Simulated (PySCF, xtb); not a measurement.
AlF, SMILES [F][Al] (connectivity only; charge and spin as stated), neutral, multiplicity 1.

Harmonic wavenumbers (cm⁻¹) from xtb 6.7.1 with GFN2-xTB at its own minimum, in rising order: 767.

**Question.** What does PBE0-D3(BJ)/def2-TZVPD (PySCF 2.14.0) give at its own minimum? (The exact figures need the calculation; the answer reports its results.)

**Answer.** 781. Paired by order, the mean absolute difference is 14 cm⁻¹ and the zero-point energies are 1.1 and 1.1 kcal/mol.
